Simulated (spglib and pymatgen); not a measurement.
## As3Pd4Pb structure problem

An unreduced description of a crystal follows.

```cif
data_As3PbPd4
_chemical_formula_sum 'As3 Pb1 Pd4'
_space_group_name_H-M_alt 'P 1'
_space_group_IT_number 1
_cell_length_a 12.80387
_cell_length_b 12.18397
_cell_length_c 7.12991
_cell_angle_alpha 31.304
_cell_angle_beta 43.263
_cell_angle_gamma 17.902
loop_
_space_group_symop_operation_xyz
  'x, y, z'
loop_
_atom_site_label
_atom_site_type_symbol
_atom_site_fract_x
_atom_site_fract_y
_atom_site_fract_z
_atom_site_occupancy
As1 As 0.79789 0.85107 0.51253 1
As2 As 0.44531 0.34752 0.80737 1
As3 As 0.79789 0.43365 0.51253 1
Pb1 Pb 0.48645 0.76524 0.88965 1
Pd1 Pd 0.19396 0.69406 0.30467 1
Pd2 Pd 0.19396 0.00638 0.30467 1
Pd3 Pd 0.05864 0.74450 0.03403 1
Pd4 Pd 0.05864 0.49722 0.03403 1
```

Question: Determine the space group and list the independent atoms.

Answer: Orthorhombic, point group mm2, Pearson symbol oI16; the primitive cell holds 8 atoms. Sites, in one of the equivalent choices of origin:

Space group Imm2 (No. 44); a = 3.936 Å, b = 12.184 Å, c = 6.277 Å, α = β = γ = 90.00°

```csv
atom,site,symmetry,x,y,z
As,2b,mm2,0.5000,0.0000,0.1843
As,4d,m..,0.0000,0.2913,0.3317
Pd,4d,m..,0.0000,0.1236,0.0710
Pd,4d,m..,0.5000,0.1562,0.4356
Pb,2a,mm2,0.0000,0.0000,0.6432
```

Coordinates from mp-1228991 of the Materials Project (computed, not measured). By spglib and pymatgen, symprec 0.01 Å.
